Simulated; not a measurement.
## Parameter sweep on the (100) slab of AgCl (cut from a parent of space group no. 225; 4 atoms in the cell)

```xyz
4
Lattice="3.8760 0.0000 0.0000 -3.8760 3.8760 0.0000 0.0000 0.0000 14.7727" Properties=species:S:1:pos:R:3 pbc="T T T"
Ag     0.0000     0.0000     8.7727
Ag     1.9380     1.9380     6.0000
Cl     0.0000     0.0000     6.0000
Cl     1.9380     1.9380     8.7727
```

Base run A: PBE, self-consistent single point.

Its settings: kpoints.mp_grid.grid = 12 12 1; hamiltonian.xc = pbe; hamiltonian.pseudopotentials = {kind: paw} (the program's default PAW files); scf.occupations.method = gaussian; scf.occupations.width = 0.2 eV.

The starting cell comes from a database of computed structures (which also holds hypothetical and non-ambient phases and stackings), without a prior relaxation at this level. The slab is cut from that crystal, and its faces are unrelaxed. Its lattice was rescaled in the plane by a random factor within 2.5 % of one. Spin polarisation is off, though cut faces can carry moments; a gap of a slab can lie between surface states.

ΔF is the free energy per atom less that of run A. 

Run A gave: largest force (eV/Å) 0.298; gap on the mesh (eV) 1.171; iterations 7.

Runs:
- B: scf.mixing.algorithm, scf.mixing.beta = anderson, 0.02
- C: scf.mixing.algorithm, scf.mixing.beta = anderson, 0.05
- D: scf.mixing.algorithm, scf.mixing.beta = anderson, 0.1
- E: scf.mixing.algorithm, scf.mixing.beta = anderson, 0.2
- F: scf.mixing.algorithm, scf.mixing.beta = anderson, 0.3
- G: scf.mixing.algorithm, scf.mixing.beta = anderson, 0.5
- H: scf.mixing.algorithm, scf.mixing.beta = anderson, 0.7
- I: scf.mixing.algorithm, scf.mixing.beta = anderson, 0.9
- J: scf.mixing.algorithm, scf.mixing.beta = anderson, 1

Q: Which runs reach the base run's state, and which is quickest in iterations?

A: Runs B, C, D, E, F, G, H, I, J gave the same state as A (within 1 meV/atom). The fewest iterations to that state were 6 (I, J); the most were 10.

```csv
run,ΔF (meV/atom),largest force (eV/Å),gap on the mesh (eV),iterations
A,0.00,0.298,1.171,7
B,0.00,0.298,1.171,10
C,0.00,0.298,1.171,10
D,0.00,0.298,1.171,9
E,0.00,0.298,1.171,7
F,0.00,0.298,1.171,7
G,0.00,0.298,1.171,7
H,0.00,0.298,1.171,7
I,0.00,0.298,1.171,6
J,0.00,0.298,1.171,6
```

Keys are those of the program.
